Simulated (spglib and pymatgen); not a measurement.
Space group P2₁/c (No. 14); a = 6.521 Å, b = 7.026 Å, c = 12.117 Å, α = 90.00°, β = 95.24°, γ = 90.00°

```
atom  site  symmetry       x       y       z
----  ----  --------  ------  ------  ------
K       4e         1  0.4215  0.3337  0.3527
K       4e         1  0.0696  0.6403  0.1419
Na      4e         1  0.6409  0.3749  0.0866
Tl      4e         1  0.1475  0.1260  0.0907
O       4e         1  0.2451  0.9934  0.2447
O       4e         1  0.2840  0.3817  0.0354
O       4e         1  0.8060  0.0997  0.0421
```

List the strongest reflections for Mo Kα radiation (λ = 0.71073 Å).

Simulated powder pattern, Mo Kα, λ = 0.71073 Å (kinematic, ideal powder, no thermal factors, no anomalous dispersion; the 30 strongest lines at most, above 1 %, up to 2θ = 45°):

| 2θ (°) | d (Å) | I/Imax (%) | hkl |
|---|---|---|---|
| 6.27 | 6.494 | 47 | (100) |
| 6.71 | 6.072 | 71 | (011) |
| 6.75 | 6.033 | 27 | (002) |
| 8.55 | 4.769 | 46 | (110) |
| 8.79 | 4.637 | 58 | (-1 0 2) |
| 8.91 | 4.577 | 29 | (012) |
| 8.98 | 4.541 | 57 | (-1 1 1) |
| 11.25 | 3.625 | 28 | (112) |
| 12.10 | 3.373 | 18 | (021) |
| 12.83 | 3.182 | 21 | (-1 1 3) |
| 13.53 | 3.017 | 23 | (004) |
| 13.72 | 2.975 | 29 | (-2 0 2) |
| 13.78 | 2.963 | 100 | (121) |
| 14.73 | 2.772 | 35 | (014) |
| 14.82 | 2.756 | 51 | (202) |
| 14.91 | 2.740 | 27 | (-2 1 2) |
| 15.44 | 2.646 | 51 | (023)+(104) |
| 15.53 | 2.630 | 15 | (-1 1 4) |
| 16.32 | 2.504 | 54 | (-1 2 3) |
| 17.25 | 2.370 | 21 | (-2 2 1) |
| 19.78 | 2.069 | 15 | (-3 1 1)+(310) |
| 20.35 | 2.011 | 16 | (006)+(-3 1 2) |
| 21.07 | 1.943 | 14 | (-1 2 5) |
| 21.99 | 1.863 | 16 | (125) |
| 22.23 | 1.843 | 22 | (-3 2 1) |
| 23.35 | 1.756 | 23 | (040)+(-2 2 5) |
| 23.72 | 1.729 | 14 | (-2 1 6) |
| 24.77 | 1.657 | 15 | (-1 1 7) |
| 25.21 | 1.628 | 21 | (323) |
| 27.76 | 1.481 | 18 | (242) |

Structure: Materials Project mp-560950, relaxed with DFT. Worked out with spglib and pymatgen to 0.01 Å.
